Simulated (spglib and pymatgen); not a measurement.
Sr$_{2}$ScTaO$_{6}$ in P2₁/c

```cif
data_O12Sc2Sr4Ta2
_chemical_formula_sum 'Sr4 Sc2 Ta2 O12'
_space_group_name_H-M_alt 'P21/c'
_space_group_IT_number 14
_space_group_name_Hall '-P 2ybc'
_cell_length_a 5.73484
_cell_length_b 5.76193
_cell_length_c 9.94470
_cell_angle_alpha 90.000
_cell_angle_beta 125.199
_cell_angle_gamma 90.000
loop_
_atom_site_label
_atom_site_type_symbol
_atom_site_symmetry_multiplicity
_atom_site_Wyckoff_symbol
_atom_site_fract_x
_atom_site_fract_y
_atom_site_fract_z
_atom_site_occupancy
Sr1 Sr 4 e 0.25312 0.47567 0.24869 1
Sc1 Sc 2 a 0.00000 0.00000 0.00000 1
Ta1 Ta 2 d 0.50000 0.00000 0.50000 1
O1 O 4 e 0.19806 0.01160 0.25684 1
O2 O 4 e 0.25676 0.71302 0.03010 1
O3 O 4 e 0.31857 0.22683 0.03150 1
```

Question: Do the factor-group analysis of the Γ-point phonons.

Answer: Point group 2/m, 20 atoms in the primitive cell, 60 modes. Γ = 12Ag + 12Bg + 18Au + 18Bu. Acoustic: Au + 2Bu. IR active: 17Au + 16Bu. Raman active: 12Ag + 12Bg. Silent: none. (Labels as in phonopy's character tables, standard setting.)

Structure: Materials Project mp-1208776, relaxed with DFT. By spglib and pymatgen, symprec 0.01 Å.
